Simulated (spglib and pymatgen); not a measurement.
Simulated powder pattern, Fe Kα, λ = 1.93735 Å (kinematic, ideal powder, no thermal factors, no anomalous dispersion; the 14 strongest lines at most, above 1 %, up to 2θ = 90°):

| 2θ (°) | I/Imax (%) |
|---|---|
| 16.63 | 2.1 |
| 23.60 | 3.4 |
| 29.01 | 99 |
| 33.62 | 8.4 |
| 37.73 | 1.5 |
| 41.49 | 6.0 |
| 44.99 | 4.0 |
| 51.42 | 100 |
| 60.13 | 13 |
| 62.86 | 2.9 |
| 68.13 | 8.6 |
| 75.69 | 20 |
| 78.16 | 6.2 |
| 83.02 | 9.3 |

Question: To which candidate does the pattern belong?
A. AlAg3, R3, hexagonal axes (No. 146), a = b = 9.8447 Å, c = 11.9808 Å, α = β = 90.00°, γ = 120.00°
B. LiP5, Pna2₁ (No. 33), a = 10.4935 Å, b = 6.6687 Å, c = 6.5738 Å, α = β = γ = 90.00°
C. Li3Ag, I4/mmm (No. 139), a = b = 4.2183 Å, c = 7.3372 Å, α = β = γ = 90.00°
D. Li8Ag5, I-43m (No. 217), a = b = c = 9.4727 Å, α = β = γ = 90.00°

Answer: D, Li8Ag5, I-43m (No. 217), a = b = c = 9.4727 Å, α = β = γ = 90.00°

Other candidates: Li3Ag, DFT-relaxed, Materials Project mp-976408; LiP5, DFT-relaxed, Materials Project mp-2412; AlAg3, DFT-relaxed, Materials Project mp-1228988.

Coordinates from mp-1211140 of the Materials Project (computed, not measured). By spglib and pymatgen, symprec 0.01 Å.
